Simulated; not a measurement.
**Convergence study of the k-point mesh for BaS (Fm-3m, 2 atoms in the cell)**

```yaml
crystal:
  lattice:
    - [0.00000, 3.20458, 3.20458]
    - [3.20458, 0.00000, 3.20458]
    - [3.20458, 3.20458, 0.00000]
  atoms:
    - { symbol: Ba, position: [0.00000, 0.00000, 0.00000] }
    - { symbol: S, position: [0.50000, 0.50000, 0.50000] }
```

Level of theory: PBEsol, default PAW files made with PBE (plane waves).

Base settings: basis.ecutwfc = 420 eV; kpoints.mp_grid.grid = 7 7 7; hamiltonian.xc = pbesol; hamiltonian.pseudopotentials = {kind: paw} (the program's default PAW files); scf.occupations.method = fermi_dirac; scf.occupations.width = 0.02 eV.

The second cell is the first with its lattice scaled by 0.98.

Only quantities that move along the ladder and can be compared are tabulated.

The count of work is k-points × plane waves × bands × iterations; it is no time. 

The starting cell has typed, rounded lattice constants, without a prior relaxation at this level. Its lattice was rescaled by up to half a per cent. The program's pressure includes its estimate of the finite-basis (Pulay) stress.

```csv
kpoints.mp_grid.grid,free energy less the last step's (meV/atom),energy of the compressed cell less the first (meV/atom),pressure (GPa),gap on the mesh (eV),count of work / last
2 2 2,139.96,10.95,-0.50,1.947,0.014
3 3 3,15.36,-0.59,-1.37,2.384,0.018
4 4 4,2.38,-2.68,-1.53,2.092,0.036
5 5 5,0.43,-3.07,-1.55,2.209,0.045
6 6 6,0.09,-3.16,-1.56,2.097,0.073
7 7 7,0.02,-3.18,-1.56,2.155,0.091
8 8 8,0.00,-3.18,-1.56,2.097,0.13
9 9 9,0.00,-3.18,-1.56,2.132,0.16
10 10 10,0.00,-3.18,-1.56,2.097,0.21
12 12 12,0.00,-3.18,-1.56,2.097,0.33
13 13 13,0.00,-3.18,-1.56,2.114,0.38
14 14 14,0.00,-3.18,-1.56,2.097,0.47
16 16 16,0.00,-3.18,-1.56,2.097,0.66
17 17 17,0.00,-3.18,-1.56,2.107,0.75
19 19 19,0.00,-3.18,-1.56,2.105,1.0
```

Coarsest kpoints.mp_grid.grid that holds the energy of the compressed cell less the first within 2 meV/atom of the last step, with all finer ones: 4 4 4, at 0.036 of the last step's count of work; the step before is off by 2.6 meV/atom.

Coarsest kpoints.mp_grid.grid that holds the free energy within 2 meV/atom of the last step, with all finer ones: 5 5 5, at 0.045 of the last step's count of work; the step before is off by 2.4 meV/atom.

The energy difference between the two cells stays within 1 meV/atom of the last step's from 4 4 4 on, the total only from 5 5 5 on: much of the error is common to both cells and cancels.

The gap on the mesh jumps up and down from mesh to mesh; it is no smooth measure of convergence.

Keys are those of the program.
